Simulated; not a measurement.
A user runs the unnamed code on InN (F-43m, 2 atoms in the cell) and asks whether the run is sound. The aim is a self-consistent single point with DFT, PBE, plane waves, PAW files.

Cell that was meant: a = 3.5896 Å, b = 3.5896 Å, c = 3.5896 Å, α = 60.00°, β = 60.00°, γ = 60.00°.

Part of the input:

Input for a build of the unnamed code from before 0.2:
```yaml
    - { symbol: In, position_ang: [0.00000000, 0.00000000, 0.00000000] }
    - { symbol: N, position_ang: [1.26911650, 1.26911650, 1.26911650] }
basis:
  ecutwfc: 30
kpoints:
  mp_grid: { grid: [15, 15, 15] }
hamiltonian:
```

Log, with long lists cut:

```
   [... lines left out ...]
Symmetry: 24 space group operations
Space group: F-43m (ITA 216), of the structure as read, at distance tolerance 3.2e-5 Å
k-points: 120 of 3375 (time reversal used)
Initial density: superposition of atomic densities (chi_scale 0.1, normalization cell, long waves kept (reshape's long-wave potential 0.00 eV rms))
Initial wavefunctions: pseudopotential atomic-orbital guess
Eigensolver: davidson
Functional: x = pbe(κ = 0.804, μ = 0.2195149727645171), c = pbe(β = 0.06672455060314922)
SCF iter   1: F=—  HF=-5676.972874 eV  |F-HF|=—  |Δ(HF+E_count)|=         —  Δρ=1.08e0  dr2=4.78e2  ethr=3.10e-3  ⟨swp⟩=1.0  Hψ=1486  notcnv=0
all-band conjugate gradients solve this SCF's bands
preconditioner: auto → LDOS
SCF iter   2: F=—  HF=-5397.469797 eV  |F-HF|=—  |Δ(HF+E_count)|=    2.80e2  S|Δr|=    0.00e0  Δρ=2.52e-1  dr2=3.74e1  ethr=3.10e-3  ⟨swp⟩=1.0  Hψ=1486  notcnv=0
   [... lines left out ...]
SCF iter  10: F=-5373.355425 eV  HF=-5373.355425 eV  |F-HF|=2.15e-8  |Δ(HF+E_count)|=   4.25e-7  S|Δr|=    0.00e0  Δρ=8.81e-6  dr2=3.43e-8  ethr=3.30e-10  ⟨swp⟩=1.8  Hψ=4009  notcnv=0
the bands leave out some 5.964e-2 electrons a cell, over the threshold 1e-3 (scf.eigensolver.empty_state_threshold) …
scf.n_bands, left out: 10 bands are too few, as the levels above may hold too much charge (the free energy left out is about 7.6e-2 eV a cell) …
SCF 1 converged in 10 iterations: F = -5373.355425 eV  dr2 = 3.43e-8
Stability not checked (fill_not_monotonic)
Free energy (F): -5373.355425 eV
Internal energy: -5373.352655 eV  (E = F + TS)
E sigma→0 (E₀):  -5373.354501 eV
Entropy (-TS):   -0.002770 eV (-1.385 meV/atom)
Fermi energy:    26.885948 eV
--- Forces (eV/Å), atoms counted from 1 ---
  atom   1  In    -0.00000000     0.00000000    -0.00000000
  atom   2  N      0.00000000    -0.00000000     0.00000000
--- Stress (GPa, compression-positive) ---
     -746.791112       0.000000      -0.000000
       -0.000000    -746.791112       0.000000
       -0.000000       0.000000    -746.791112
  P = ⅓ Tr σ = -746.7911 GPa (-7467.911 kbar)
  The stress holds no Pulay correction (an occupied level lies too near the plane-wave cutoff): it is that at fixed plane waves, as pw.x and ABINIT print it
```

Q: Can these results be used? Check the input.

A: The run is not sound. The fault is this: a cutoff meant in Ry typed as a bare number, read as eV. A bare number is read in the key's own unit, and eV, Ry (13.6 eV) and Ha (27.2 eV) lie far apart, so the setting ends up far from the one that was meant. To fix it, convert the value to the unit that the key expects. The run converged in 10 iterations without an error; against the sound input the free energy goes up by 304 eV/atom and the pressure goes from -1.88 to -746.8 GPa.

The sound input it was made from differs as follows (other fixes are possible):
```diff
-  ecutwfc: 30
+  ecutwfc: 420.0
```

With that input, the run converged in 14 iterations: free energy E − TS (on the zero of these files) -5981.6679 eV; top of the valence band (on the code's own zero) 8.79 eV; gap on the k-point mesh 0.00 eV; pressure -1.88 GPa (DFT, PBE, plane waves, PAW files).

On the sound input: the starting cell comes from a database of computed structures (which also holds hypothetical and non-ambient phases and stackings), without a prior relaxation at this level. Its lattice was rescaled by a random factor within 2.5 % of one. The unnamed code's pressure includes its estimate of the finite-basis (Pulay) stress.
